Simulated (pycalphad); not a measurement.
Computed with pycalphad from the COST 507 light-alloy database (1999), at 1 atm. These are 1990s assessments: newer ones move some temperatures and phases. Phase fractions are per mole of atoms. Diffusion is slow at the low end, where real alloys seldom reach equilibrium.

**Question.** Give the equilibrium state of Ti-33.92Mo (at.%) at 1977 °C.

**Answer.** LIQUID, fraction 0.681, with 30.0 Mo at.%; BCC_A2, fraction 0.319, with 42.4 Mo at.%.

**Question.** Give the equilibrium state of Ti-33.92Mo (at.%) at 327 °C.

**Answer.** BCC_A2, fraction 0.646, with 52.5 Mo at.%; HCP_A3, fraction 0.354, with 0.11 Mo at.%.

BCC_A2 is bcc; HCP_A3 is hcp.
